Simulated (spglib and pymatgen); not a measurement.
Simulated powder pattern, Fe Kα, λ = 1.93735 Å (kinematic, ideal powder, no thermal factors, no anomalous dispersion; the 14 strongest lines at most, above 1 %, up to 2θ = 90°):

| 2θ (°) | I/Imax (%) |
|---|---|
| 29.18 | 28 |
| 29.23 | 99 |
| 29.93 | 28 |
| 30.16 | 100 |
| 31.90 | 58 |
| 33.03 | 53 |
| 37.02 | 41 |
| 37.41 | 52 |
| 41.25 | 38 |
| 52.82 | 31 |
| 56.11 | 27 |
| 56.12 | 39 |
| 64.52 | 25 |
| 65.03 | 26 |

Problem. Which structure gives this pattern?
A) YbTlS2, R-3m, hexagonal axes (No. 166), a = b = 4.0917 Å, c = 20.2579 Å, α = β = 90.00°, γ = 120.00°
B) YbPrS3, Cmcm (No. 63), a = 4.0077 Å, b = 13.9137 Å, c = 8.8767 Å, α = β = γ = 90.00°
C) Yb2GeS4, P2₁/m (No. 11), a = 6.4932 Å, b = 6.6608 Å, c = 7.6784 Å, α = γ = 90.00°, β = 107.58°
D) Yb3NdS6, P2₁/m (No. 11), a = 11.1812 Å, b = 4.1186 Å, c = 11.5448 Å, α = γ = 90.00°, β = 106.25°

Solution. D, Yb3NdS6, P2₁/m (No. 11), a = 11.1812 Å, b = 4.1186 Å, c = 11.5448 Å, α = γ = 90.00°, β = 106.25°

Other candidates: YbPrS3, DFT-relaxed, Materials Project mp-1079995; Yb2GeS4, DFT-relaxed, Materials Project mp-1103823; YbTlS2, DFT-relaxed, Materials Project mp-16472.

The structure is the DFT-relaxed one (GGA, GGA+U or r2SCAN) of Materials Project entry mp-1190077. Analysis: spglib and pymatgen, 0.01 Å.
